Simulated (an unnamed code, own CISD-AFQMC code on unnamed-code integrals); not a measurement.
HFOSi, SMILES `O[Si]F` (excited triplet; H–O–Si–F torsion 93°) (charge 0, multiplicity 3). This triplet is an excited state, 3.05 eV above the relaxed singlet at the level composite: frozen-core CCSD(T) with HF/cc-pVQZ and the correlation energy extrapolated as X^-3 from cc-pVTZ and cc-pVQZ, plus CCSDT(Q) minus CCSD(T) in cc-pVDZ // PBE0-D3(BJ)/def2-TZVP (unnamed code).

Cartesian coordinates (Å):
SMILES: O[Si]F
```xyz
4

O     -0.9084     0.1455     0.3700
Si     0.5684     0.5999    -0.2025
F      1.7924    -0.3999     0.0848
H     -1.4524    -0.3455    -0.2522
```
Charge 0, spin multiplicity 3.

Frozen-core correlation energies in cc-pVDZ at a geometry from PBE0-D3(BJ)/def2-TZVP, on an HF energy of -463.80823 Ha (<S^2> = 2.00). Wave-function levels are from the unnamed code, the walk from an own CISD-AFQMC code on the unnamed code integrals (time step 0.005/Ha, trial state from CCSD amplitudes, largest double 0.03).

```csv
level,correlation energy (mHa)
MP2,-432.2
CCSD,-443.6
CCSD(T),-452.5
CCSDT(Q),-454.4
```

Question: What correlation energy does phaseless AFQMC give, and where does it lie among these levels?

Answer: -453.6 ± 0.3 mHa (one standard error). AFQMC minus each level: MP2 -21.4 mHa, CCSD -10.0 mHa, CCSD(T) -1.1 mHa, CCSDT(Q) +0.8 mHa.
